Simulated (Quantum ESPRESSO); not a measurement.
**Cs2LiBiBr6 (changed cell): field gradients at the nuclei**

```xyz
10
Lattice="0.0000 5.6161 5.7863 5.6161 0.0000 5.7863 5.6161 5.6161 0.0000" Properties=species:S:1:pos:R:3 pbc="T T T"
Cs     8.4242     8.4242     8.6794
Cs     2.8081     2.8081     2.8931
Li     5.6161     5.6161     5.7863
Bi     0.0000     0.0000     0.0000
Br     2.8743     5.6161     5.7863
Br     8.3579     5.6161     5.7863
Br     5.6161     2.8743     5.7863
Br     5.6161     8.3579     5.7863
Br     5.6161     5.6161     2.8868
Br     5.6161     5.6161     8.6858
```
The cell was made here from a computed Materials Project entry: strained by +2 % along the cube axis and by -1 % across it, atoms relaxed (PBE without dispersion, pw.x of a modified build of Quantum ESPRESSO, symmetry kept). The parent is Cs2LiBiBr6 in Fm-3m; whether this form has been observed was not checked. Stability against distortions was not tested.

Convention: |Vzz| is the largest principal value, η_Q = (Vxx − Vyy)/Vzz, |C_Q| = |eQVzz/h|. Cores are frozen. Against all-electron runs on small test molecules, this scheme's |Vzz| missed by −5 % on Br. Bi had no test against all-electron runs. Spin–orbit coupling is left out, a limit on Bi.

Quadrupole moments taken as inputs (sizes, barn, from the tables of PySCF and pymatgen): ¹³³Cs 0.00343, ⁷Li 0.0401, ²⁰⁹Bi 0.516, ⁷⁹Br 0.313.

Q: What do the calculations give at each independent site (field gradients by the PAW reconstruction of the field gradient on a scalar-relativistic PBE ground state (Quantum ESPRESSO, JTH datasets), 20 Ha, k-mesh 4×4×4 through Γ)?

A: 
| site | site symmetry | Vzz (a.u.) | η_Q | ∣C_Q∣ (MHz) |
|---|---|---|---|---|
| Cs (atoms 1, 2) | -4m2 | under 0.02 | – | under 0.016 (¹³³Cs) |
| Li (atom 3) | 4/mmm | under 0.02 | – | under 0.19 (⁷Li) |
| Bi (atom 4) | 4/mmm | -0.111 | 0.00 | 13.5 (²⁰⁹Bi) |
| Br1 (atoms 5, 6, 7, 8) | m2m | 2.521 | 0.04 | 185 (⁷⁹Br) |
| Br2 (atoms 9, 10) | 4mm | 2.461 | 0.00 | 181 (⁷⁹Br) |
